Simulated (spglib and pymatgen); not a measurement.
Space group Aem2 (No. 39); a = 11.5888 Å, b = 16.5318 Å, c = 5.5225 Å, α = β = γ = 90.00°

| atom | site | symmetry | x | y | z |
|---|---|---|---|---|---|
| Bi | 4c | .m. | 0.6182 | 0.2500 | 0.0086 |
| Bi | 4c | .m. | 0.1260 | 0.2500 | 0.9925 |
| Bi | 8d | 1 | 0.6084 | 0.0847 | 0.4769 |
| Te | 8d | 1 | 0.1326 | 0.0814 | 0.4727 |
| O | 8d | 1 | 0.2067 | 0.1588 | 0.2795 |
| O | 8d | 1 | 0.5160 | 0.1610 | 0.2021 |
| O | 4c | .m. | 0.7067 | 0.2500 | 0.3602 |
| O | 8d | 1 | 0.0684 | 0.1478 | 0.7144 |
| O | 8d | 1 | 0.7362 | 0.0452 | 0.1352 |
| O | 4b | ..2 | 0.5000 | 0.5000 | 0.2702 |

Q: Which lines does a powder of this crystal give with Cu Kα radiation (λ = 1.54184 Å)?

A: Simulated powder pattern, Cu Kα, λ = 1.54184 Å (kinematic, ideal powder, no thermal factors, no anomalous dispersion; the 30 strongest lines at most, above 1 %, up to 2θ = 90°):

```json
[
 {"2θ (°)": "7.63", "d (Å)": "11.589", "I/Imax (%)": "12", "hkl": "(100)"},
 {"2θ (°)": "10.70", "d (Å)": "8.266", "I/Imax (%)": "1.6", "hkl": "(020)"},
 {"2θ (°)": "27.57", "d (Å)": "3.236", "I/Imax (%)": "100", "hkl": "(231)"},
 {"2θ (°)": "30.86", "d (Å)": "2.897", "I/Imax (%)": "15", "hkl": "(400)"},
 {"2θ (°)": "32.42", "d (Å)": "2.761", "I/Imax (%)": "13", "hkl": "(002)"},
 {"2θ (°)": "32.50", "d (Å)": "2.755", "I/Imax (%)": "15", "hkl": "(060)+(151)"},
 {"2θ (°)": "32.62", "d (Å)": "2.745", "I/Imax (%)": "4.0", "hkl": "(331)"},
 {"2θ (°)": "45.37", "d (Å)": "1.999", "I/Imax (%)": "14", "hkl": "(402)"},
 {"2θ (°)": "45.43", "d (Å)": "1.997", "I/Imax (%)": "14", "hkl": "(460)"},
 {"2θ (°)": "46.56", "d (Å)": "1.950", "I/Imax (%)": "15", "hkl": "(062)"},
 {"2θ (°)": "52.90", "d (Å)": "1.731", "I/Imax (%)": "15", "hkl": "(631)"},
 {"2θ (°)": "54.92", "d (Å)": "1.672", "I/Imax (%)": "15", "hkl": "(233)"},
 {"2θ (°)": "55.02", "d (Å)": "1.669", "I/Imax (%)": "15", "hkl": "(291)"},
 {"2θ (°)": "56.91", "d (Å)": "1.618", "I/Imax (%)": "12", "hkl": "(462)"},
 {"2θ (°)": "64.31", "d (Å)": "1.449", "I/Imax (%)": "1.8", "hkl": "(800)"},
 {"2θ (°)": "67.89", "d (Å)": "1.381", "I/Imax (%)": "2.0", "hkl": "(004)"},
 {"2θ (°)": "68.05", "d (Å)": "1.378", "I/Imax (%)": "2.3", "hkl": "(0 12 0)+(2 10 2)"},
 {"2θ (°)": "73.05", "d (Å)": "1.295", "I/Imax (%)": "5.3", "hkl": "(633)"},
 {"2θ (°)": "73.13", "d (Å)": "1.294", "I/Imax (%)": "5.8", "hkl": "(691)"},
 {"2θ (°)": "73.88", "d (Å)": "1.283", "I/Imax (%)": "2.4", "hkl": "(802)"},
 {"2θ (°)": "73.92", "d (Å)": "1.282", "I/Imax (%)": "2.4", "hkl": "(860)"},
 {"2θ (°)": "74.84", "d (Å)": "1.269", "I/Imax (%)": "6.1", "hkl": "(293)"},
 {"2θ (°)": "76.42", "d (Å)": "1.246", "I/Imax (%)": "2.5", "hkl": "(404)"},
 {"2θ (°)": "76.58", "d (Å)": "1.244", "I/Imax (%)": "2.7", "hkl": "(4 12 0)"},
 {"2θ (°)": "77.30", "d (Å)": "1.234", "I/Imax (%)": "2.4", "hkl": "(064)"},
 {"2θ (°)": "77.42", "d (Å)": "1.233", "I/Imax (%)": "2.7", "hkl": "(0 12 2)"},
 {"2θ (°)": "83.04", "d (Å)": "1.163", "I/Imax (%)": "3.5", "hkl": "(862)"},
 {"2θ (°)": "85.51", "d (Å)": "1.136", "I/Imax (%)": "4.1", "hkl": "(464)"},
 {"2θ (°)": "85.63", "d (Å)": "1.134", "I/Imax (%)": "4.4", "hkl": "(4 12 2)"},
 {"2θ (°)": "87.89", "d (Å)": "1.111", "I/Imax (%)": "2.5", "hkl": "(10 3 1)"}
]
```

Coordinates from mp-23334 of the Materials Project (computed, not measured). Analysis: spglib and pymatgen, 0.01 Å.
